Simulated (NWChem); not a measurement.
Isomers of CH6F2N2Si, each optimised at B3LYP/6-31G* with NWChem, gas phase unless a solvent is named. Flexible species stand in one conformer each, which need not be the lowest. Pople sets run with spherical d functions. Relative energies count from the lowest isomer at each level and are electronic, without zero-point energy, on those geometries.

A: CN[Si](N)(F)F
B: [SiH](N)(N)C(F)F
C: N[Si](N)(F)CF
D: C([Si](F)(N)F)N

```json
[
 {"quantity": "relative energy, PBE/def2-TZVP (kcal/mol)", "A": "0.0", "B": "91.0", "C": "41.9", "D": "18.5"},
 {"quantity": "relative energy, Hartree-Fock/def2-TZVP (kcal/mol)", "A": "0.0", "B": "101.9", "C": "47.8", "D": "24.5"},
 {"quantity": "relative energy, LDA (Slater exchange, VWN5)/def2-TZVP (kcal/mol)", "A": "0.0", "B": "92.6", "C": "43.4", "D": "20.0"}
]
```
